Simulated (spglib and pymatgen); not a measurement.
## DyBiRh in P-62m

Space group P-62m (No. 189); a = 7.6106 Å, b = 7.6106 Å, c = 3.9741 Å, α = 90.00°, β = 90.00°, γ = 120.00°

| atom | site | symmetry | x | y | z |
|---|---|---|---|---|---|
| Dy | 3f | m2m | 0.0000 | 0.6004 | 0.0000 |
| Bi | 3g | m2m | 0.7337 | 0.7337 | 0.5000 |
| Rh | 2d | -6.. | 0.3333 | 0.6667 | 0.5000 |
| Rh | 1a | -62m | 0.0000 | 0.0000 | 0.0000 |

### Question
Generate every atomic position in the conventional cell.

### Answer
9 atoms, in fractional coordinates:

| atom | x | y | z |
|---|---|---|---|
| Dy | 0.0000 | 0.6004 | 0.0000 |
| Dy | 0.3996 | 0.3996 | 0.0000 |
| Dy | 0.6004 | 0.0000 | 0.0000 |
| Bi | 0.0000 | 0.2663 | 0.5000 |
| Bi | 0.2663 | 0.0000 | 0.5000 |
| Bi | 0.7337 | 0.7337 | 0.5000 |
| Rh | 0.3333 | 0.6667 | 0.5000 |
| Rh | 0.6667 | 0.3333 | 0.5000 |
| Rh | 0.0000 | 0.0000 | 0.0000 |

Coordinates from mp-30307 of the Materials Project (computed, not measured). (spglib and pymatgen; tolerance 0.01 Å.)
